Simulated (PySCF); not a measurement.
Gas-phase reaction: 2 Al + 4 HCl → 2 AlH2Cl + Cl2

Energies from PySCF, thermal terms from the rigid-rotor harmonic-oscillator model, ideal gas at 1 bar. † marks an energy on the PBE0/def2-TZVP geometry and frequencies. MP2 and CCSD(T) freeze the core. Open shells (unrestricted): Al (multiplicity 2); the rest are closed-shell singlets. Spin-orbit splitting is ignored; it lowers the true energy and changes the entropy of Al. AlH2Cl: computed as isolated molecules; such fragments, hydroxides, amides, oligomers or adducts are transient or little studied in the gas. MP2 isn't extrapolated to the basis-set limit. CCSD(T) isn't extrapolated to the basis-set limit.

MP2/def2-TZVPP† gives ΔH°(298 K) = -530 kJ.

Problem. What do BLYP/def2-TZVP†, CCSD(T)/def2-TZVPP†, r2SCAN/def2-TZVP† give?

Solution. BLYP/def2-TZVP†: -506 kJ; CCSD(T)/def2-TZVPP†: -501 kJ; r2SCAN/def2-TZVP†: -563 kJ. For scale, ΔH°(298 K) is -530 kJ at this level, -556 kJ at ωB97M-V/def2-TZVP†, and runs from -1260 to -443 kJ over the 20 levels computed.
